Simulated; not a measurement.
Input and output of a self-consistent single point for BaS (Fm-3m, 2 atoms in the cell) (unnamed code).

Level of theory: PBEsol, default PAW files made with PBE (plane waves; the unnamed code).

The change in words: lattice scaled by 0.98; basis.ecutwfc: 420 eV → 295 eV. Reference geometry:
```
BaS
1.0
    0.00000     3.20458     3.20458
    3.20458     0.00000     3.20458
    3.20458     3.20458     0.00000
Ba S
1 1
Direct
  0.00000   0.00000   0.00000
  0.50000   0.50000   0.50000
```

Reference input (self-consistent single point, DFT, PBEsol, plane waves, default PAW files made with PBE): basis.ecutwfc = 420 eV; kpoints.mp_grid.grid = 7 7 7; hamiltonian.xc = pbesol; hamiltonian.pseudopotentials = {kind: paw} (the program's default PAW files); scf.occupations.method = fermi_dirac; scf.occupations.width = 0.02 eV. This run's input differs from it in these lines:

Input for the unnamed code:
```diff
@@ -2,10 +2,10 @@
   lattice:
-    - [0.000000, 3.204585, 3.204585]
-    - [3.204585, 0.000000, 3.204585]
-    - [3.204585, 3.204585, 0.000000]
+    - [0.000000, 3.140493, 3.140493]
+    - [3.140493, 0.000000, 3.140493]
+    - [3.140493, 3.140493, 0.000000]
   atoms:
     - { symbol: Ba, position_ang: [0.000000, 0.000000, 0.000000] }
-    - { symbol: S, position_ang: [3.204585, 3.204585, 3.204585] }
+    - { symbol: S, position_ang: [3.140493, 3.140493, 3.140493] }
 basis:
-  ecutwfc: 420.0
+  ecutwfc: 295.0
 kpoints:
```

Output (repeated stretches shortened):

```
SCF iter   1: F=—  HF=-6751.770308 eV  |F-HF|=—  |Δ(HF+E_count)|=         —  Δρ=4.67e-3  dr2=2.88e-2  ethr=1.77e-3  ⟨swp⟩=8.8  Hψ=1848  notcnv=0
all-band conjugate gradients solve this SCF's bands
preconditioner: auto → none
SCF iter   2: F=—  HF=-6751.762327 eV  |F-HF|=—  |Δ(HF+E_count)|=   7.98e-3  Δρ=1.80e-3  dr2=2.75e-3  ethr=1.80e-4  ⟨swp⟩=2.5  Hψ=567  notcnv=0
SCF iter   3: F=—  HF=-6751.761514 eV  |F-HF|=—  |Δ(HF+E_count)|=   8.13e-4  Δρ=5.83e-4  dr2=1.75e-4  ethr=1.72e-5  ⟨swp⟩=2.0  Hψ=384  notcnv=0
SCF iter   4: F=—  HF=-6751.761546 eV  |F-HF|=—  |Δ(HF+E_count)|=   3.25e-5  Δρ=7.52e-5  dr2=2.46e-6  ethr=1.10e-6  ⟨swp⟩=2.0  Hψ=384  notcnv=0
SCF iter   5: F=—  HF=-6751.761569 eV  |F-HF|=—  |Δ(HF+E_count)|=   2.25e-5  Δρ=2.44e-5  dr2=6.71e-7  ethr=1.54e-8  ⟨swp⟩=2.3  Hψ=380  notcnv=0
SCF iter   6: F=-6751.761568 eV  HF=-6751.761568 eV  |F-HF|=2.07e-8  |Δ(HF+E_count)|=   2.01e-7  Δρ=5.16e-6  dr2=3.16e-8  ethr=6.25e-10  ⟨swp⟩=3.0  Hψ=884  notcnv=0
SCF 1 converged in 6 iterations: F = -6751.761568 eV  dr2 = 3.16e-8
Free energy (F): -6751.761568 eV
Internal energy: -6751.761568 eV  (E = F + TS)
E sigma→0 (E₀):  -6751.761568 eV
Fermi energy:    7.188773 eV
--- Forces (eV/Å), atoms counted from 1 ---
  atom   1  Ba    -0.00000000     0.00000000     0.00000000
  atom   2  S      0.00000000    -0.00000000    -0.00000000
--- Stress (GPa, compression-positive) ---
        1.216712       0.000000       0.000000
        0.000000       1.216712       0.000000
        0.000000       0.000000       1.216712
  P = ⅓ Tr σ = 1.2167 GPa (12.167 kbar)
  The stress holds the Pulay correction. Without it, at fixed plane waves, as pw.x and ABINIT print it: P = 0.5541 GPa
```

The run converged in 6 iterations. Against the reference run the free energy rises by 12.3 meV/atom, the pressure goes from -1.56 to 1.22 GPa and the gap on the mesh goes from 2.155 to 2.058 eV.

The starting cell has typed, rounded lattice constants, without a prior relaxation at this level. Its lattice was rescaled by up to half a per cent. For this run, on top of that: lattice scaled by 0.98. The unnamed code's pressure includes its estimate of the finite-basis (Pulay) stress. Without the estimate this run gives 0.55 GPa. The cutoff lies below the one recommended for these files.
